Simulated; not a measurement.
All values below come from PBE (plane waves, PAW).

Input of a path-integral MD segment:

Input for a build of the program from before 0.2:
```yaml
crystal:
  lattice:
    - [9.24, 0.0, 0.0]
    - [0.0, 9.24, 0.0]
    - [0.0, 0.0, 9.24]
  atoms:
    - { symbol: Li, position_ang: [1.48609041, 3.49061437, 3.34828049] }
    - { symbol: Li, position_ang: [1.57789094, 1.12090718, 3.33201245] }
    - { symbol: O, position_ang: [0.38252891, 0.0825574, -0.13626661] }
    - { symbol: Li, position_ang: [1.49673892, 1.32558938, 0.96622531] }
    - { symbol: Li, position_ang: [1.64517933, 3.59703805, 1.08980606] }
    - { symbol: O, position_ang: [0.40354281, 2.39559057, 2.16368107] }
    - { symbol: Li, position_ang: [3.92922883, 3.65202793, 1.071543] }
    - { symbol: Li, position_ang: [3.83208441, 1.27460872, 1.04630084] }
    - { symbol: O, position_ang: [2.71502557, 0.10605353, 2.13507318] }
    - { symbol: Li, position_ang: [3.85041804, 1.15181433, 3.28886599] }
    - { symbol: Li, position_ang: [3.80791755, 3.45154983, 3.26119399] }
    - { symbol: O, position_ang: [2.65596207, 2.40198269, -0.17148285] }
    - { symbol: Li, position_ang: [1.55907642, 3.54983422, 7.97385444] }
    - { symbol: Li, position_ang: [1.46130936, 1.19789798, 7.86187669] }
    - { symbol: O, position_ang: [0.3746154, 0.05498524, 4.44337065] }
    - { symbol: Li, position_ang: [1.49774255, 1.3042811, 5.59241912] }
    - { symbol: Li, position_ang: [1.54486772, 3.57648893, 5.70695394] }
    - { symbol: O, position_ang: [0.29972404, 2.37928956, 6.7785154] }
    - { symbol: Li, position_ang: [3.81780479, 3.46244476, 5.53493834] }
    - { symbol: Li, position_ang: [3.77335111, 1.24315824, 5.58682477] }
    - { symbol: O, position_ang: [2.67200969, 0.08533118, 6.75886801] }
    - { symbol: Li, position_ang: [3.78249587, 1.2924434, 7.87262118] }
    - { symbol: Li, position_ang: [3.74152912, 3.5691337, 7.94988976] }
    - { symbol: O, position_ang: [2.68984861, 2.39136411, 4.47260245] }
    - { symbol: Li, position_ang: [1.56980825, 8.01030613, 3.33198504] }
    - { symbol: Li, position_ang: [1.54040901, 5.79126, 3.28838963] }
    - { symbol: O, position_ang: [0.34885223, 4.67414541, -0.1265613] }
    - { symbol: Li, position_ang: [1.45224047, 5.79308944, 0.99116505] }
    - { symbol: Li, position_ang: [1.56543412, 8.24399893, 1.01509712] }
    - { symbol: O, position_ang: [0.41123886, 7.0537826, 2.13215683] }
    - { symbol: Li, position_ang: [3.89190718, 8.15120915, 1.01112887] }
    - { symbol: Li, position_ang: [3.8183866, 5.98680606, 0.94939829] }
    - { symbol: O, position_ang: [2.72585764, 4.7367991, 2.08836212] }
    - { symbol: Li, position_ang: [3.94938345, 5.7783173, 3.24509179] }
    - { symbol: Li, position_ang: [3.86027062, 8.11670678, 3.34477874] }
    - { symbol: O, position_ang: [2.67374616, 7.05204418, -0.14906348] }
    - { symbol: Li, position_ang: [1.4973517, 8.1543517, 7.87852604] }
    - { symbol: Li, position_ang: [1.64117099, 5.87000871, 7.92488278] }
    - { symbol: O, position_ang: [0.36759556, 4.62150422, 4.47384033] }
    - { symbol: Li, position_ang: [1.47743715, 5.75363657, 5.56606818] }
    - { symbol: Li, position_ang: [1.60246245, 8.16324389, 5.58354204] }
    - { symbol: O, position_ang: [0.3704845, 6.91804928, 6.76137271] }
    - { symbol: Li, position_ang: [3.88429781, 8.08266139, 5.59032835] }
    - { symbol: Li, position_ang: [3.8526125, 5.80200697, 5.59247683] }
    - { symbol: O, position_ang: [2.73580914, 4.66652445, 6.77220534] }
    - { symbol: Li, position_ang: [3.90559687, 5.95062013, 7.91001967] }
    - { symbol: Li, position_ang: [3.82758969, 8.16204357, 7.92418155] }
    - { symbol: O, position_ang: [2.68767152, 6.95899492, 4.47716248] }
    - { symbol: Li, position_ang: [6.11163256, 3.47484356, 3.35797401] }
    - { symbol: Li, position_ang: [6.11731026, 1.10133613, 3.28940815] }
    - { symbol: O, position_ang: [4.99590009, 0.0491339, -0.24199676] }
    - { symbol: Li, position_ang: [6.19460824, 1.19137575, 0.92940232] }
    - { symbol: Li, position_ang: [6.16375875, 3.49708954, 1.05217611] }
    - { symbol: O, position_ang: [5.02297577, 2.34254603, 2.18047509] }
    - { symbol: Li, position_ang: [8.46623823, 3.55212436, 1.02072502] }
    - { symbol: Li, position_ang: [8.46586378, 1.30800391, 1.05324755] }
    - { symbol: O, position_ang: [7.33645507, 0.092487, 2.16372548] }
    - { symbol: Li, position_ang: [8.49121458, 1.2081144, 3.30480512] }
    - { symbol: Li, position_ang: [8.37075559, 3.53046243, 3.2782943] }
    - { symbol: O, position_ang: [7.23654477, 2.36688902, -0.12565704] }
    - { symbol: Li, position_ang: [6.14385194, 3.50315612, 7.97220537] }
    - { symbol: Li, position_ang: [6.00545709, 1.17225388, 7.86944032] }
    - { symbol: O, position_ang: [4.99567132, 0.05065909, 4.43198714] }
    - { symbol: Li, position_ang: [6.07909778, 1.30919143, 5.60979939] }
    - { symbol: Li, position_ang: [6.07471167, 3.52975721, 5.62443836] }
    - { symbol: O, position_ang: [4.95485562, 2.38045232, 6.75300453] }
    - { symbol: Li, position_ang: [8.44088372, 3.54307514, 5.57305156] }
    - { symbol: Li, position_ang: [8.38020961, 1.29582876, 5.57760115] }
    - { symbol: O, position_ang: [7.21898756, 0.08181938, 6.72212106] }
    - { symbol: Li, position_ang: [8.30773681, 1.28712757, 7.9327187] }
    - { symbol: Li, position_ang: [8.50079373, 3.49172112, 7.91349282] }
    - { symbol: O, position_ang: [7.22812896, 2.32687758, 4.41782513] }
    - { symbol: Li, position_ang: [6.06598568, 8.12743781, 3.24611841] }
    - { symbol: Li, position_ang: [6.19006562, 5.80800904, 3.32768207] }
    - { symbol: O, position_ang: [4.99258765, 4.70516737, -0.16367162] }
    - { symbol: Li, position_ang: [6.13248262, 5.88549104, 0.97644768] }
    - { symbol: Li, position_ang: [6.20816566, 8.13063135, 0.97203142] }
    - { symbol: O, position_ang: [4.97439713, 7.02397684, 2.09663093] }
    - { symbol: Li, position_ang: [8.51233518, 8.20766077, 0.99269001] }
    - { symbol: Li, position_ang: [8.43848139, 5.8973092, 1.00739939] }
    - { symbol: O, position_ang: [7.30236636, 4.713916, 2.22634085] }
    - { symbol: Li, position_ang: [8.51157122, 5.85297077, 3.34542844] }
    - { symbol: Li, position_ang: [8.41500786, 8.2175934, 3.30415587] }
    - { symbol: O, position_ang: [7.35006982, 7.02922616, -0.15394479] }
    - { symbol: Li, position_ang: [6.12416296, 8.19051778, 7.89567723] }
    - { symbol: Li, position_ang: [6.21082797, 5.76612782, 7.93401345] }
    - { symbol: O, position_ang: [4.97208628, 4.65893473, 4.43078868] }
    - { symbol: Li, position_ang: [6.19567368, 5.83877761, 5.58385238] }
    - { symbol: Li, position_ang: [6.21664638, 8.20871356, 5.5633473] }
    - { symbol: O, position_ang: [5.02144523, 6.95551626, 6.72271368] }
    - { symbol: Li, position_ang: [8.52858088, 8.05233392, 5.52264571] }
    - { symbol: Li, position_ang: [8.47382117, 5.83844472, 5.71251612] }
    - { symbol: O, position_ang: [7.31584584, 4.66310119, 6.72421472] }
    - { symbol: Li, position_ang: [8.55939171, 5.89915901, 7.97063606] }
    - { symbol: Li, position_ang: [8.43050494, 8.19832359, 7.94842494] }
    - { symbol: O, position_ang: [7.29905103, 7.00604983, 4.47525271] }
kpoints:
  mp_grid: { grid: [1, 1, 1] }
basis:
  ecutwfc: 420
  ecutrho_ratio: 4
  xc_grid: 2
hamiltonian:
  xc: pbe
  pseudopotentials: { kind: paw }
scf:
  occupations: { method: fermi_dirac, width: 0.02 }
  n_bands: 210
  lower_state_search: "off"
md:
  timestep: 1.0
  n_steps: 210
  ensemble: nvt_langevin
  temperature: 100.0
  friction: 0.0246
  initial_velocities: maxwell_boltzmann
  seed: 935273
  beads: auto
  quantum_up_to: 820.0
output:
  stress: true
```

Lines of its output, one a step:

```
13 beads hold the quantum spread of springs up to 820 cm⁻¹ to 0.81 % (root mean square; 2.4 % at the most)
md step     0: t =     0.00 fs  T =    99.0 K  F+E_penalty+E_count = -31354.14642789 eV  E_kin = 1.227970 eV  of the centre of 13 beads  E_kin of the nuclei = 1.240896 eV  beads 0.0000 Å about it  conserved = -31337.92603872 eV  P_inst = 1.1141 GPa  (7 SCF ite…
md step     1: t =     1.00 fs  T =    95.7 K  F+E_penalty+E_count = -31354.12253528 eV  E_kin = 1.187772 eV  of the centre of 13 beads  E_kin of the nuclei = 1.288217 eV  beads 0.0127 Å about it  conserved = -31337.92583763 eV  P_inst = 1.1295 GPa  (104 SCF i…
md step     2: t =     2.00 fs  T =    99.6 K  F+E_penalty+E_count = -31354.02026744 eV  E_kin = 1.235754 eV  of the centre of 13 beads  E_kin of the nuclei = 1.416074 eV  beads 0.0243 Å about it  conserved = -31337.92522124 eV  P_inst = 1.1847 GPa  (97 SCF it…
md step     3: t =     3.00 fs  T =    96.2 K  F+E_penalty+E_count = -31353.86756913 eV  E_kin = 1.193429 eV  of the centre of 13 beads  E_kin of the nuclei = 1.594960 eV  beads 0.0346 Å about it  conserved = -31337.92447771 eV  P_inst = 1.2656 GPa  (98 SCF it…
md step     4: t =     4.00 fs  T =    97.8 K  F+E_penalty+E_count = -31353.68271459 eV  E_kin = 1.213262 eV  of the centre of 13 beads  E_kin of the nuclei = 1.806788 eV  beads 0.0438 Å about it  conserved = -31337.92460754 eV  P_inst = 1.3635 GPa  (94 SCF it…
md step     5: t =     5.00 fs  T =   100.8 K  F+E_penalty+E_count = -31353.48119923 eV  E_kin = 1.250264 eV  of the centre of 13 beads  E_kin of the nuclei = 2.034585 eV  beads 0.0519 Å about it  conserved = -31337.92424427 eV  P_inst = 1.4707 GPa  (95 SCF it…
md step     6: t =     6.00 fs  T =   104.9 K  F+E_penalty+E_count = -31353.27185296 eV  E_kin = 1.302074 eV  of the centre of 13 beads  E_kin of the nuclei = 2.266139 eV  beads 0.0590 Å about it  conserved = -31337.92407606 eV  P_inst = 1.5822 GPa  (97 SCF it…
md step     7: t =     7.00 fs  T =   109.6 K  F+E_penalty+E_count = -31353.06092949 eV  E_kin = 1.359536 eV  of the centre of 13 beads  E_kin of the nuclei = 2.494440 eV  beads 0.0653 Å about it  conserved = -31337.92431539 eV  P_inst = 1.6948 GPa  (98 SCF it…
md step     8: t =     8.00 fs  T =   109.5 K  F+E_penalty+E_count = -31352.86302296 eV  E_kin = 1.358868 eV  of the centre of 13 beads  E_kin of the nuclei = 2.707542 eV  beads 0.0706 Å about it  conserved = -31337.92417593 eV  P_inst = 1.8028 GPa  (97 SCF it…
md step     9: t =     9.00 fs  T =   107.8 K  F+E_penalty+E_count = -31352.68280568 eV  E_kin = 1.337675 eV  of the centre of 13 beads  E_kin of the nuclei = 2.900796 eV  beads 0.0752 Å about it  conserved = -31337.92420125 eV  P_inst = 1.9039 GPa  (100 SCF i…
md step    10: t =    10.00 fs  T =   108.0 K  F+E_penalty+E_count = -31352.51986245 eV  E_kin = 1.340152 eV  of the centre of 13 beads  E_kin of the nuclei = 3.071553 eV  beads 0.0790 Å about it  conserved = -31337.92473555 eV  P_inst = 1.9946 GPa  (98 SCF it…
md step    11: t =    11.00 fs  T =   104.9 K  F+E_penalty+E_count = -31352.37400715 eV  E_kin = 1.301514 eV  of the centre of 13 beads  E_kin of the nuclei = 3.219564 eV  beads 0.0823 Å about it  conserved = -31337.92465434 eV  P_inst = 2.0748 GPa  (98 SCF it…
md step    12: t =    12.00 fs  T =   103.9 K  F+E_penalty+E_count = -31352.24521387 eV  E_kin = 1.289430 eV  of the centre of 13 beads  E_kin of the nuclei = 3.344299 eV  beads 0.0851 Å about it  conserved = -31337.92482295 eV  P_inst = 2.1458 GPa  (96 SCF it…
md step    13: t =    13.00 fs  T =   101.9 K  F+E_penalty+E_count = -31352.12735096 eV  E_kin = 1.264917 eV  of the centre of 13 beads  E_kin of the nuclei = 3.450735 eV  beads 0.0874 Å about it  conserved = -31337.92496322 eV  P_inst = 2.2091 GPa  (98 SCF it…
md step    14: t =    14.00 fs  T =    97.4 K  F+E_penalty+E_count = -31352.01473157 eV  E_kin = 1.208757 eV  of the centre of 13 beads  E_kin of the nuclei = 3.547444 eV  beads 0.0895 Å about it  conserved = -31337.92473872 eV  P_inst = 2.2678 GPa  (98 SCF it…
md step    15: t =    15.00 fs  T =    97.0 K  F+E_penalty+E_count = -31351.90735089 eV  E_kin = 1.203715 eV  of the centre of 13 beads  E_kin of the nuclei = 3.635409 eV  beads 0.0913 Å about it  conserved = -31337.92463456 eV  P_inst = 2.3231 GPa  (98 SCF it…
md step    16: t =    16.00 fs  T =    93.3 K  F+E_penalty+E_count = -31351.81754942 eV  E_kin = 1.157361 eV  of the centre of 13 beads  E_kin of the nuclei = 3.705413 eV  beads 0.0928 Å about it  conserved = -31337.92483055 eV  P_inst = 2.3701 GPa  (98 SCF it…
md step    17: t =    17.00 fs  T =    86.6 K  F+E_penalty+E_count = -31351.75219970 eV  E_kin = 1.074546 eV  of the centre of 13 beads  E_kin of the nuclei = 3.756655 eV  beads 0.0939 Å about it  conserved = -31337.92408475 eV  P_inst = 2.4036 GPa  (98 SCF it…
md step    18: t =    18.00 fs  T =    89.0 K  F+E_penalty+E_count = -31351.70622000 eV  E_kin = 1.104487 eV  of the centre of 13 beads  E_kin of the nuclei = 3.790699 eV  beads 0.0947 Å about it  conserved = -31337.92429856 eV  P_inst = 2.4247 GPa  (99 SCF it…
md step    19: t =    19.00 fs  T =    89.3 K  F+E_penalty+E_count = -31351.68216639 eV  E_kin = 1.108395 eV  of the centre of 13 beads  E_kin of the nuclei = 3.803250 eV  beads 0.0951 Å about it  conserved = -31337.92461828 eV  P_inst = 2.4318 GPa  (99 SCF it…
md step    20: t =    20.00 fs  T =    87.5 K  F+E_penalty+E_count = -31351.67762749 eV  E_kin = 1.086242 eV  of the centre of 13 beads  E_kin of the nuclei = 3.801943 eV  beads 0.0952 Å about it  conserved = -31337.92472687 eV  P_inst = 2.4258 GPa  (98 SCF it…
md step    21: t =    21.00 fs  T =    91.5 K  F+E_penalty+E_count = -31351.68170795 eV  E_kin = 1.135709 eV  of the centre of 13 beads  E_kin of the nuclei = 3.801042 eV  beads 0.0953 Å about it  conserved = -31337.92489880 eV  P_inst = 2.4157 GPa  (98 SCF it…
md step    22: t =    22.00 fs  T =    91.5 K  F+E_penalty+E_count = -31351.68313514 eV  E_kin = 1.135843 eV  of the centre of 13 beads  E_kin of the nuclei = 3.810017 eV  beads 0.0954 Å about it  conserved = -31337.92503214 eV  P_inst = 2.4099 GPa  (100 SCF i…
md step    23: t =    23.00 fs  T =    91.9 K  F+E_penalty+E_count = -31351.67836548 eV  E_kin = 1.140140 eV  of the centre of 13 beads  E_kin of the nuclei = 3.829105 eV  beads 0.0956 Å about it  conserved = -31337.92500123 eV  P_inst = 2.4109 GPa  (100 SCF i…
md step    24: t =    24.00 fs  T =    95.5 K  F+E_penalty+E_count = -31351.67326926 eV  E_kin = 1.185614 eV  of the centre of 13 beads  E_kin of the nuclei = 3.849958 eV  beads 0.0959 Å about it  conserved = -31337.92533879 eV  P_inst = 2.4132 GPa  (96 SCF it…
md step    25: t =    25.00 fs  T =    97.7 K  F+E_penalty+E_count = -31351.66210951 eV  E_kin = 1.212784 eV  of the centre of 13 beads  E_kin of the nuclei = 3.878847 eV  beads 0.0962 Å about it  conserved = -31337.92566574 eV  P_inst = 2.4187 GPa  (97 SCF it…
md step    26: t =    26.00 fs  T =    95.2 K  F+E_penalty+E_count = -31351.64837559 eV  E_kin = 1.181423 eV  of the centre of 13 beads  E_kin of the nuclei = 3.909743 eV  beads 0.0966 Å about it  conserved = -31337.92506371 eV  P_inst = 2.4229 GPa  (97 SCF it…
md step    27: t =    27.00 fs  T =   101.1 K  F+E_penalty+E_count = -31351.64478345 eV  E_kin = 1.254192 eV  of the centre of 13 beads  E_kin of the nuclei = 3.928847 eV  beads 0.0970 Å about it  conserved = -31337.92543101 eV  P_inst = 2.4161 GPa  (100 SCF i…
md step    28: t =    28.00 fs  T =   103.3 K  F+E_penalty+E_count = -31351.65011836 eV  E_kin = 1.281359 eV  of the centre of 13 beads  E_kin of the nuclei = 3.939467 eV  beads 0.0973 Å about it  conserved = -31337.92554093 eV  P_inst = 2.4023 GPa  (98 SCF it…
md step    29: t =    29.00 fs  T =   100.6 K  F+E_penalty+E_count = -31351.65696692 eV  E_kin = 1.248133 eV  of the centre of 13 beads  E_kin of the nuclei = 3.948128 eV  beads 0.0976 Å about it  conserved = -31337.92622896 eV  P_inst = 2.3878 GPa  (101 SCF i…
md step    30: t =    30.00 fs  T =   105.9 K  F+E_penalty+E_count = -31351.66528511 eV  E_kin = 1.313636 eV  of the centre of 13 beads  E_kin of the nuclei = 3.956632 eV  beads 0.0978 Å about it  conserved = -31337.92599321 eV  P_inst = 2.3714 GPa  (102 SCF i…
md step    31: t =    31.00 fs  T =   105.7 K  F+E_penalty+E_count = -31351.67535890 eV  E_kin = 1.311523 eV  of the centre of 13 beads  E_kin of the nuclei = 3.961046 eV  beads 0.0979 Å about it  conserved = -31337.92618234 eV  P_inst = 2.3552 GPa  (102 SCF i…
md step    32: t =    32.00 fs  T =   104.7 K  F+E_penalty+E_count = -31351.67635778 eV  E_kin = 1.299306 eV  of the centre of 13 beads  E_kin of the nuclei = 3.970371 eV  beads 0.0981 Å about it  conserved = -31337.92621821 eV  P_inst = 2.3459 GPa  (102 SCF i…
md step    33: t =    33.00 fs  T =   102.7 K  F+E_penalty+E_count = -31351.68010730 eV  E_kin = 1.274625 eV  of the centre of 13 beads  E_kin of the nuclei = 3.975624 eV  beads 0.0983 Å about it  conserved = -31337.92631066 eV  P_inst = 2.3385 GPa  (103 SCF i…
md step    34: t =
```
